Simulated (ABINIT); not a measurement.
ABINIT 10.0.3, DFT, PBE, plane waves, JTH v2.0 PBE PAW: ScH3 (from the phase in space group 139, mp-973053), 4 atoms. Basis and mesh were picked for this test and aren't claimed converged.

```
Property                                                                   Result
----------------------------------------  ---------------------------------------
cell                                      3.39, 3.39, 3.39 Å; 121.3, 121.3, 87.7°
task                                                                          scf
ecut                                                                        25 Ha
pawecutdg                                                                   50 Ha
nband                                                                          16
k mesh (ngkpt)                                                              8×8×8
shiftk                                                                      0×0×0
nstep                                                                         100
tolvrs                                                                      1e-09
occopt                                                                          7
tsmear                                                                   0.002 Ha
prtwf                                                                           0
prtden                                                                          0
paral_kgb                                                                       1
ranks over k-points and spins (np_spkpt)                                        2
ranks over bands (npband)                                                       1
ranks over FFT planes (npfft)                                                   1
bands a rank in one block (bandpp)                                             16
wfoptalg                                                                      114
nline                                                                 4 (default)
kptopt                                                                1 (default)
k-points after symmetry                                                        59
bands                                                                          16
symmetry operations                                                            16
```

Settings of this run: diemac = 12, iprcel = 0, npulayit = 7, diemix = 0.2, iscf = 17, dielng = 1.07748; 2 ranks.

| iteration | deltaE (Ha) | residm | nres2 |
|---|---|---|---|
| 1 | -4.887E+01 | 8.920E-05 | 2.257E+01 |
| 2 | 1.666E-02 | 6.147E-07 | 1.128E+01 |
| 3 | 1.542E-02 | 1.683E-05 | 8.337E-01 |
| 4 | -1.689E-03 | 7.639E-07 | 1.230E+00 |
| 5 | 1.632E-03 | 3.965E-07 | 1.175E-02 |
| 6 | -3.351E-05 | 5.686E-08 | 1.294E-02 |
| 7 | 1.739E-05 | 1.803E-09 | 2.139E-04 |
| 8 | 8.472E-08 | 4.979E-11 | 7.921E-05 |
| 9 | 4.598E-08 | 8.809E-11 | 3.445E-06 |
| 10 | -1.961E-09 | 7.169E-13 | 1.629E-07 |
| 11 | -4.968E-09 | 6.566E-14 | 9.430E-08 |
| 12 | -3.246E-09 | 6.414E-15 | 5.299E-08 |
| 13 | -1.950E-09 | 1.746E-15 | 3.375E-08 |
| 14 | -1.261E-09 | 1.062E-17 | 2.174E-08 |
| 15 | -8.069E-10 | 3.493E-17 | 1.398E-08 |
| 16 | -5.033E-10 | 4.466E-18 | 9.023E-09 |
| 17 | -3.023E-10 | 1.131E-17 | 5.719E-09 |
| 18 | -2.182E-10 | 6.526E-18 | 3.644E-09 |
| 19 | -1.198E-10 | 4.697E-18 | 2.323E-09 |
| 20 | -7.768E-11 | 1.387E-18 | 1.494E-09 |
| 21 | -4.708E-11 | 6.500E-19 | 9.627E-10 |

It converged after 21 SCF iterations.

Which change of one setting makes this cycle converge in far fewer steps?

Several could match; the one computed here: diemix = 0.7 (default) (9 SCF iterations) or diemix = 0.4 (11 SCF iterations), all else kept. The first change moves the result by: energy under 0.001 meV/atom, pressure under 0.001 GPa. Counts are of single runs.
